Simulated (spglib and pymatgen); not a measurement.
Film: BaPr2NiO5, Immm (No. 71), a = 3.8807 Å, b = 6.0286 Å, c = 11.8943 Å, α = β = γ = 90.00°.

Substrate: Si, Fd-3m, origin choice 1 (No. 227), a = b = c = 5.4437 Å, α = β = γ = 90.00°; face (111).

Find a small coincidence cell for low-index faces of BaPr2NiO5 on Si (111), and its misfit.

Several could match; the one computed here: lattice matching after Zur and McGill, cells up to 250 Å², about 3 % in length and 1 % in angle, strain as put on the film; geometry alone, chemistry at the interface ignored.

| film face | film meshes | substrate meshes | area (Å²) | side 1 (Å) | side 2 (Å) | angle (°) | strain 1 (%) | strain 2 (%) |
|---|---|---|---|---|---|---|---|---|
| (100) | none | – | – | – | – | – | – | – |
| (010) | 4 | 14 | 179.6 | 3.85 | 46.67 | 90.0 | -0.8 | -1.9 |
| (001) | 9 | 16 | 205.3 | 3.85 | 53.34 | 90.0 | -0.8 | -1.7 |
| (110) | none | – | – | – | – | – | – | – |

Si: Structure: Materials Project mp-149, relaxed with DFT.

Coordinates from mp-18802 of the Materials Project (computed, not measured). By spglib and pymatgen, symprec 0.01 Å.
